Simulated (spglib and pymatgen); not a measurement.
## KCu₂BiS₃ structure problem

KCu2BiS3: triclinic, a = 6.5452 Å, b = 9.3221 Å, c = 10.7388 Å, α = 90.64°, β = 90.63°, γ = 90.76°.

Task: Give the spacings of the planes (123) and (3 -2 1) and the angle between them.

Result: d(123) = 2.577 Å, d(3 -2 1) = 1.951 Å, angle between normals 74.8°; both lie in the zone [1 1 -1].

Task: Give the spacings of the planes (032) and (212) and the angle between them.

Result: d(032) = 2.676 Å, d(212) = 2.652 Å, angle between normals 59.2°; both lie in the zone [2 2 -3].

Task: Compute d for (-2 1 1) and (102) and their interplanar angle.

Result: d(-2 1 1) = 2.984 Å, d(102) = 4.128 Å, angle between normals 111.2°; both lie in the zone [2 5 -1].

Structure: Materials Project mp-1194436, relaxed with DFT. By spglib and pymatgen, symprec 0.01 Å.
